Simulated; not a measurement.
Molecule: Na3, net charge 0, doublet state. It need not be the lowest isomer of its formula. 
Coordinates optimised at B3LYP-D3(BJ)/def2-TZVP:
SMILES: [Na][Na][Na]
```xyz
3

Na    -2.2346    -0.7713     0.0293
Na     2.2343    -0.7722    -0.0208
Na     0.0002     1.5435    -0.0085
```
Charge 0, spin multiplicity 2.

Quantity: atomisation energy (electronic, to ground-state atoms), in kcal/mol. Cores are frozen in the correlated levels unless marked. Open shells are spin-unrestricted. No spin-orbit coupling. Non-relativistic. The coupled-cluster limit lacks core correlation, which all-electron functionals hold. CBS marks a two-point X^-3 extrapolation of the correlation energy; Hartree-Fock from the larger set.

The UHF reference is spin-contaminated (<S^2> 0.18 over the pure value in the largest basis). The T1 diagnostic of CCSD in the largest basis is 0.078, which is high, so the coupled-cluster rows are less sure than usual.

```csv
level,program,atomisation energy (kcal/mol)
revPBE-D4/def2-TZVPD,unnamed code + dftd4,?
PBE0-D4/def2-TZVP,unnamed code + dftd4,?
r2SCANh/def2-TZVPD,unnamed code,22.9
r2SCAN0-D4/def2-TZVPD,unnamed code + dftd4,23.0
SCS-MP2/def2-TZVPPD,unnamed code,15.0
"CCSD(T)/CBS(def2-TZVPPD,def2-QZVPPD)",unnamed code,23.1
```

Question: Complete the blanks.

Answer: 
- revPBE-D4/def2-TZVPD, atomisation energy (kcal/mol): 25.7
- PBE0-D4/def2-TZVP, atomisation energy (kcal/mol): 24.4
